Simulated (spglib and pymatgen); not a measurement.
**Lu$_{4}$InRh: a form to analyse**

An unreduced description of a crystal follows.

```
CELL_PARAMETERS angstrom
     13.28107     0.00000     0.00000
      0.00000     6.64054     6.64054
      6.64054    -6.64054     0.00000
ATOMIC_POSITIONS crystal
  In 0.90333 0.03063 0.09144
  In 0.23765 0.03063 0.75712
  In 0.23765 0.69631 0.42280
  In 0.23765 0.69631 0.75712
  Lu 0.21508 0.36347 0.75712
  Lu 0.84329 0.86347 0.75712
  Lu 0.46485 0.86347 0.75712
  Lu 0.59306 0.36347 0.37914
  Lu 0.59306 0.98549 0.37914
  Lu 0.59306 0.36347 0.75712
  Lu 0.46485 0.86347 0.13556
  Lu 0.46485 0.24191 0.13556
  Lu 0.21508 0.36347 0.13510
  Lu 0.00346 0.16469 0.75712
  Lu 0.00346 0.16469 0.35956
  Lu 0.00346 0.56225 0.75712
  Lu 0.84329 0.48503 0.37868
  Lu 0.60590 0.56225 0.15468
  Lu 0.21508 0.74145 0.13510
  Lu 0.84329 0.86347 0.37868
  Rh 0.79644 0.14821 0.75712
  Rh 0.79644 0.57873 0.75712
  Rh 0.22696 0.14821 0.32660
  Rh 0.79644 0.57873 0.18764
```

### Question
Determine the space group and list the independent atoms.

### Answer
Cubic, point group -43m, Pearson symbol cF96; the primitive cell holds 24 atoms. Sites, in one of the equivalent choices of origin:

Space group F-43m (No. 216); a = b = c = 13.2811 Å, α = β = γ = 90.00°

```
atom  site  symmetry       x       y       z
----  ----  --------  ------  ------  ------
Lu     16e       .3m  0.9006  0.9006  0.9006
Lu     24g      2.mm  0.0608  0.2500  0.2500
Lu     24f      2.mm  0.0000  0.0000  0.3110
In     16e       .3m  0.6664  0.6664  0.6664
Rh     16e       .3m  0.1076  0.1076  0.1076
```

Structure: Materials Project mp-1210928, relaxed with DFT. Analysis: spglib and pymatgen, 0.01 Å.
